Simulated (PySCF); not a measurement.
SiBr3, SMILES Br[Si](Br)Br, multiplicity 2. The structure is a stationary point at PBE-D3(BJ)/def2-SVP.

Level of theory: PBE-D3(BJ)/def2-SVP in PySCF.

Harmonic wavenumbers (cm⁻¹): 94, 94, 148, 328, 452, 452. Rotational constants (GHz): 0.9117, 0.9117, 0.4673; symmetry number 3.

Problem. Work out the zero-point energy and the ideal-gas rigid-rotor harmonic-oscillator thermochemistry at 298.15 K and 1 atm.

Solution. ZPE = ½ Σ hcν = ½ × 1567 cm⁻¹ = 2.24 kcal/mol. H − E(el) = 6.52 kcal/mol. Entropy in cal/(mol K): translation 42.65, rotation 28.91, vibration 12.72, spin 1.38, total 85.66. G − E(el) = -19.01 kcal/mol. Cp = 18.09 cal/(mol K). Modes under 150 cm⁻¹ make the vibrational entropy uncertain.
